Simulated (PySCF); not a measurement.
Gas-phase reaction: InBr + 2 BrCl ⇌ InBr3 + Cl2

Computed with PySCF and rigid-rotor harmonic-oscillator thermochemistry at 1 bar. † marks an energy on the PBE0/def2-TZVP geometry and frequencies. MP2 freezes the core. All species are closed-shell singlets. B3LYP is the form with VWN-RPA correlation. In: scalar-relativistic def2 core potential, no spin-orbit coupling. Br: all electrons, no relativistic terms. MP2 isn't extrapolated to the basis-set limit; its ΔH°(298 K) is -308.6 kJ in def2-SVP and -273.5 kJ in def2-TZVPP. The harmonic model lacks anharmonicity and excited electronic states, which grow with temperature; levels with a mode under 35 cm⁻¹ are left out. Soft modes under 120 cm⁻¹ make the harmonic entropy rough for InBr3.

ΔH° and ΔS° at 298 K: B3LYP/def2-TZVP† -216 kJ, -141 J/K; MP2/def2-SVP† -309 kJ, -141 J/K; PBE/def2-TZVP† -223 kJ, -141 J/K; LDA/def2-TZVP† -257 kJ, -141 J/K; ωB97M-V/def2-TZVP† -261 kJ, -141 J/K.

Question: With the heat capacities included, give log10 K (1 bar) at 600, 800, 1000, 2000, 2500 K from B3LYP/def2-TZVP†, MP2/def2-SVP†, PBE/def2-TZVP†, LDA/def2-TZVP†, ωB97M-V/def2-TZVP†.

Answer: 
| T (K) | B3LYP/def2-TZVP† | MP2/def2-SVP† | PBE/def2-TZVP† | LDA/def2-TZVP† | ωB97M-V/def2-TZVP† |
|---|---|---|---|---|---|
| 600 | 11.5 | 19.6 | 12.1 | 15.1 | 15.4 |
| 800 | 6.9 | 12.9 | 7.3 | 9.5 | 9.8 |
| 1000 | 4.1 | 8.9 | 4.5 | 6.2 | 6.4 |
| 2000 | -1.3 | 1.1 | -1.1 | -0.2 | -0.1 |
| 2500 | -2.4 | -0.4 | -2.2 | -1.5 | -1.4 |
